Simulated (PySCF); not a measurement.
These are PBE-D3(BJ)/def2-TZVP // PBE-D3(BJ)/def2-SVP in PySCF 2.14.0 values and carry that method's errors. All species are isolated molecules in the gas phase. One relaxed conformer stands for a flexible species; it need not be the lowest. 

Reference species: [W(Cl)4(CH3)2] (neutral, multiplicity 1).

```
Property                                                         Value
------------------------------------------------------------  --------
charge on the central atom (Mulliken)                           0.87 e
coordination number                                                  6
HOMO                                                          -7.12 eV
mean distance from the central atom to its bonded neighbours   2.281 Å
```

After one change: the charge on the central atom (Mulliken) decreases by 0.03 e; the coordination number hardly moves; the HOMO increases by 0.48 eV; the mean distance from the central atom to its bonded neighbours falls by 0.053 Å.

**Question.** Name the change that produced these shifts. The new species is one of these.
(A) [W(CH3)6]
(B) [W(Cl)(CH3)5]
(C) [W(Cl)2(CH3)4]
(D) [W(Cl)5(CH3)]

**Answer.** C, [W(Cl)2(CH3)4]
